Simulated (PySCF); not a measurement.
Calculation: B3LYP-D3(BJ)/def2-TZVP // BP86-D3(BJ)/def2-SVP run with PySCF 2.14.0. Gas-phase values, no solvent. One relaxed conformer stands for a flexible species; it need not be the lowest. B3LYP has the VWN-RPA correlation part, as in Gaussian. 

Reference species: [Nb(OH)5] (neutral, multiplicity 1).

```
Property          Value
-------------  --------
HOMO–LUMO gap   6.35 eV
LUMO           -1.99 eV
```

Changed species: [Nb(Cl)2(OH)3] (3 of 5 Cl replaced by OH; the reference has 5 of 5 Cl replaced by OH).

**Question.** What does the change do to the HOMO–LUMO gap and LUMO?

**Answer.** the HOMO–LUMO gap decreases by 0.82 eV, to 5.53 eV; the LUMO decreases by 0.73 eV, to -2.72 eV.
